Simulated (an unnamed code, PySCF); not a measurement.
The pair A = PH3 (SMILES P) (first 4 atoms), B = C3H6 (SMILES C=CC); geometry from B3LYP-D3(BJ)/def2-TZVP.
(charge 0, multiplicity 1):
```xyz
13

P      0.0702     0.0827     0.1219
H     -0.7146    -0.9666     0.6602
H     -0.1777    -0.2977    -1.2245
H      1.2775    -0.6533     0.2041
C      0.9693    -0.8816     3.5494
C      0.3926     0.3131     3.5904
C     -1.0747     0.5566     3.7388
H      0.3881    -1.7941     3.6244
H      2.0402    -0.9920     3.4379
H      1.0163     1.1990     3.5061
H     -1.4603     1.1270     2.8893
H     -1.6304    -0.3798     3.8055
H     -1.2849     1.1455     4.6361
```

Frozen-core correlation.

Run with the unnamed code; PySCF for the dispersion terms.

The monomers are drawn apart, rigid, along the line of their centres of mass. Counterpoise-corrected interaction energies (kcal/mol):

```json
[
 {"level": "PBE/def2-TZVPPD", "R = 4.926 Å": "-0.2947", "R = 6.322 Å": "-0.0551"},
 {"level": "PBE-D3(BJ)/def2-TZVPPD", "R = 4.926 Å": "-0.6882", "R = 6.322 Å": "-0.1500"},
 {"level": "wB97M-V/def2-TZVPPD", "R = 4.926 Å": "-0.5655", "R = 6.322 Å": "-0.1354"},
 {"level": "CCSD(T)/aug-cc-pV(D+d)Z", "R = 4.926 Å": "-0.5246", "R = 6.322 Å": "-0.1270"}
]
```

R is the distance of the centres of mass. Find the local exponent m of E ∝ R⁻ᵐ between the two points.


m = ln(E₁/E₂)/ln(R₂/R₁): PBE/def2-TZVPPD 6.7; PBE-D3(BJ)/def2-TZVPPD 6.1; wB97M-V/def2-TZVPPD 5.7; CCSD(T)/aug-cc-pV(D+d)Z 5.7. For scale, two fixed dipoles give m = 3, dipole and quadrupole 4, quadrupoles 5, and dispersion or dipole-induced dipole 6 at long range; at these distances several terms mix, and what is left of overlap and damping shifts m, so it need not match one of them.
